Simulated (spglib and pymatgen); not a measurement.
**TiIn2O5 structure problem**

```cif
data_In8O20Ti4
_chemical_formula_sum 'Ti4 In8 O20'
_space_group_name_H-M_alt 'Pnma'
_space_group_IT_number 62
_space_group_name_Hall '-P 2ac 2n'
_cell_length_a 7.27430
_cell_length_b 3.51601
_cell_length_c 14.95963
_cell_angle_alpha 90.000
_cell_angle_beta 90.000
_cell_angle_gamma 90.000
loop_
_atom_site_label
_atom_site_type_symbol
_atom_site_symmetry_multiplicity
_atom_site_Wyckoff_symbol
_atom_site_fract_x
_atom_site_fract_y
_atom_site_fract_z
_atom_site_occupancy
Ti1 Ti 4 c 0.10750 0.25000 0.42260 1
In1 In 4 c 0.09910 0.25000 0.08360 1
In2 In 4 c 0.17370 0.25000 0.73970 1
O1 O 4 c 0.24040 0.25000 0.31950 1
O2 O 4 c 0.34580 0.25000 0.49580 1
O3 O 4 c 0.37040 0.25000 0.14870 1
O4 O 4 c 0.05980 0.75000 0.17540 1
O5 O 4 c 0.07190 0.75000 0.45450 1
```

Q: With the formal charges Ti +4, In +3, O -2, give the electrostatic site potentials and the Ewald energy per formula unit.

A: Ewald energy -306.78 eV per TiIn2O5 (-29599 kJ/mol). Potentials: Ti (4c) -44.92 V, In (4c at 0.099, 0.250, 0.084) -32.08 V, In (4c at 0.174, 0.250, 0.740) -32.59 V, O (4c at 0.240, 0.250, 0.320) 23.81 V, O (4c at 0.346, 0.250, 0.496) 23.56 V, O (4c at 0.370, 0.250, 0.149) 23.34 V, O (4c at 0.060, 0.750, 0.175) 22.19 V, O (4c at 0.072, 0.750, 0.455) 27.05 V (zero of potential: the cell average). This is the point-charge term alone, without repulsion, polarisation or covalency.

Coordinates from mp-505177 of the Materials Project (computed, not measured). (spglib and pymatgen; tolerance 0.01 Å.)
